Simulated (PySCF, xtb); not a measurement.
H₅NO₃Zr, SMILES [OH][Zr]([OH])([OH])[NH2], multiplicity 1. The values are those of a single conformer.

Harmonic wavenumbers (cm⁻¹) from GFN2-xTB (xtb) at its own minimum, in rising order: 68, 72, 101, 105, 122, 134, 136, 226, 234, 405, 411, 438, 477, 507, 515, 528, 546, 558, 1499, 3189, 3206, 3527, 3532, 3536.

**Question.** What does PySCF 2.14.0 with PBE-D3(BJ)/def2-SVP give at its own minimum? (The exact figures need the calculation; the answer reports its results.)

**Answer.** 115, 151, 152, 154, 157, 169, 245, 246, 261, 261, 295, 324, 432, 458, 624, 680, 687, 698, 1452, 3453, 3543, 3857, 3866, 3868. Paired by order, the mean absolute difference is 129 cm⁻¹ and the zero-point energies are 34.4 and 37.4 kcal/mol.
